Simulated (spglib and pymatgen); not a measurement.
# EuCo9Si2 in I4₁/amd

Space group I4₁/amd, origin choice 1 (No. 141); a = 9.7427 Å, b = 9.7427 Å, c = 6.3189 Å, α = 90.00°, β = 90.00°, γ = 90.00°

```tsv
atom	site	symmetry	x	y	z
Eu	4b	-4m2	0.0000	0.0000	0.5000
Co	4a	-4m2	0.0000	0.0000	0.0000
Co	32i	1	0.2054	0.1243	0.1895
Si	8c	.2/m.	0.0000	0.2500	0.1250
```

Q: Expand the sites to the full conventional cell.

A: 48 atoms, in fractional coordinates:

```tsv
atom	x	y	z
Eu	0.0000	0.0000	0.5000
Eu	0.0000	0.5000	0.7500
Eu	0.5000	0.0000	0.2500
Eu	0.5000	0.5000	0.0000
Co	0.0000	0.0000	0.0000
Co	0.0000	0.5000	0.2500
Co	0.5000	0.0000	0.7500
Co	0.5000	0.5000	0.5000
Co	0.1243	0.2054	0.8105
Co	0.1243	0.2946	0.4395
Co	0.1243	0.7054	0.4395
Co	0.1243	0.7946	0.8105
Co	0.2054	0.1243	0.1895
Co	0.2054	0.3757	0.0605
Co	0.2054	0.6243	0.0605
Co	0.2054	0.8757	0.1895
Co	0.2946	0.1243	0.5605
Co	0.2946	0.3757	0.6895
Co	0.2946	0.6243	0.6895
Co	0.2946	0.8757	0.5605
Co	0.3757	0.2054	0.9395
Co	0.3757	0.2946	0.3105
Co	0.3757	0.7054	0.3105
Co	0.3757	0.7946	0.9395
Co	0.6243	0.2054	0.9395
Co	0.6243	0.2946	0.3105
Co	0.6243	0.7054	0.3105
Co	0.6243	0.7946	0.9395
Co	0.7054	0.1243	0.5605
Co	0.7054	0.3757	0.6895
Co	0.7054	0.6243	0.6895
Co	0.7054	0.8757	0.5605
Co	0.7946	0.1243	0.1895
Co	0.7946	0.3757	0.0605
Co	0.7946	0.6243	0.0605
Co	0.7946	0.8757	0.1895
Co	0.8757	0.2054	0.8105
Co	0.8757	0.2946	0.4395
Co	0.8757	0.7054	0.4395
Co	0.8757	0.7946	0.8105
Si	0.0000	0.2500	0.1250
Si	0.0000	0.7500	0.1250
Si	0.2500	0.0000	0.8750
Si	0.2500	0.5000	0.3750
Si	0.5000	0.2500	0.6250
Si	0.5000	0.7500	0.6250
Si	0.7500	0.0000	0.8750
Si	0.7500	0.5000	0.3750
```

Coordinates from mp-1192337 of the Materials Project (computed, not measured). By spglib and pymatgen, symprec 0.01 Å.
